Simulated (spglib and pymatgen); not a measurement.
YbCuBi: one structure

This cell was written in a non-standard basis with a shifted origin.

```yaml
crystal:
  lattice:
    - [-2.31793, 4.01477, 7.60281]
    - [2.31793, 4.01477, 7.60281]
    - [-2.31793, 4.01477, 0.00000]
  atoms:
    - { symbol: Bi, position: [0.18858, 0.18719, 0.46961] }
    - { symbol: Bi, position: [0.35525, 0.52053, 0.63628] }
    - { symbol: Cu, position: [0.95614, 0.52053, 0.03539] }
    - { symbol: Cu, position: [0.78947, 0.18719, 0.86872] }
    - { symbol: Yb, position: [0.79096, 0.85386, 0.53390] }
    - { symbol: Yb, position: [0.29096, 0.85386, 0.03390] }
```

### Question
Determine the space group and list the independent atoms.

### Answer
Hexagonal, point group 6mm, Pearson symbol hP6; the primitive cell holds 6 atoms. Sites, in one of the equivalent choices of origin:

Space group P6₃mc (No. 186); a = b = 4.636 Å, c = 7.603 Å, α = β = 90.00°, γ = 120.00°

| atom | site | symmetry | x | y | z |
|---|---|---|---|---|---|
| Yb | 2a | 3m. | 0.0000 | 0.0000 | 0.4875 |
| Cu | 2b | 3m. | 0.3333 | 0.6667 | 0.3193 |
| Bi | 2b | 3m. | 0.6667 | 0.3333 | 0.2184 |

The structure is the DFT-relaxed one (GGA, GGA+U or r2SCAN) of Materials Project entry mp-22953. Analysis: spglib and pymatgen, 0.01 Å.
